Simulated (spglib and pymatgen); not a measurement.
RbLuSe2: a form to analyse

Space group R-3m, hexagonal axes (No. 166); a = 4.136 Å, b = 4.136 Å, c = 23.772 Å, α = 90.00°, β = 90.00°, γ = 120.00°

```tsv
atom	site	symmetry	x	y	z
Rb	3a	-3m	0.0000	0.0000	0.0000
Lu	3b	-3m	0.0000	0.0000	0.5000
Se	6c	3m	0.0000	0.0000	0.2305
```

### Question
List the strongest reflections for Cu Kα radiation (λ = 1.54184 Å).

### Answer
Simulated powder pattern, Cu Kα, λ = 1.54184 Å (kinematic, ideal powder, no thermal factors, no anomalous dispersion; the 30 strongest lines at most, above 1 %, up to 2θ = 90°):

```csv
2θ (°),d (Å),I/Imax (%),hkl
11.17,7.924,38,(0003)
22.44,3.962,7.8,(0006)
25.14,3.542,4.0,(1 0 -1 1)
25.98,3.430,9.1,(0 1 -1 2)
29.11,3.068,100,(1 0 -1 4)
36.46,2.464,15,(1 0 -1 7)
39.40,2.287,34,(0 1 -1 8)
43.77,2.068,36,(1 1 -2 0)
45.32,2.001,8.2,(1 1 -2 3)
45.80,1.981,4.7,(0 0 0 12)
45.81,1.981,7.9,(1 0 -1 10)
49.24,1.850,8.8,(0 1 -1 11)
49.73,1.833,6.1,(1 1 -2 6)
53.43,1.715,18,(0 2 -2 4)
58.24,1.584,4.0,(0 2 -2 7)
60.32,1.534,6.5,(0 1 -1 14)
60.34,1.534,9.7,(2 0 -2 8)
65.22,1.431,12,(1 1 -2 12)+(0 2 -2 10)
67.98,1.379,3.4,(2 0 -2 11)
68.35,1.372,2.3,(1 0 -1 16)
71.43,1.321,2.0,(0 0 0 18)
71.46,1.320,15,(2 1 -3 4)
75.59,1.258,5.0,(1 1 -2 15)
75.61,1.258,3.7,(2 1 -3 7)
77.46,1.232,3.1,(2 0 -2 14)
77.47,1.232,9.4,(1 2 -3 8)
80.43,1.194,6.1,(3 0 -3 0)
81.88,1.176,3.0,(2 1 -3 10)
84.43,1.147,3.8,(1 2 -3 11)
87.67,1.113,7.4,(1 1 -2 18)
```

Structure: Materials Project mp-10785, relaxed with DFT. Worked out with spglib and pymatgen to 0.01 Å.
